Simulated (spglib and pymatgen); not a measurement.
**BiPd3: one structure**

A powder of BiPd$_{3}$ is cubic.

Simulated powder pattern, Mo Kα, λ = 0.71073 Å (kinematic, ideal powder, no thermal factors, no anomalous dispersion; the 18 strongest lines at most, above 1 %, up to 2θ = 45°):

```csv
2θ (°),I/Imax (%)
10.82,6.8
12.50,3.7
17.72,100
20.81,4.6
21.75,1.4
25.16,19
27.46,2.3
28.19,2.2
30.94,39
32.87,1.9
35.88,12
37.59,1.9
38.14,1.1
40.29,17
44.33,4.0
```

Assign Miller indices and find the cell.

With 1/d² = (h² + k² + l²)/a², the values of sin²θ stand in the ratios 3 : 4 : 8 : 11 : 12 : 16 : 19 : 20 : 24 : 27 : 32 : 35 : 36 : 40 : 48. Centring F, a = 6.5262 Å, b = 6.5262 Å, c = 6.5262 Å, α = 90.00°, β = 90.00°, γ = 90.00°. Lines: 10.82° (111), 12.50° (200), 17.72° (220), 20.81° (311), 21.75° (222), 25.16° (400), 27.46° (331), 28.19° (420), 30.94° (422), 32.87° (511)+(333), 35.88° (440), 37.59° (531), 38.14° (442)+(600), 40.29° (620), 44.33° (444). The structure behind the pattern has space group Fm-3m (No. 225); the lines alone need not fix it.

The structure is the DFT-relaxed one (GGA, GGA+U or r2SCAN) of Materials Project entry mp-1227285. Analysis: spglib and pymatgen, 0.01 Å.
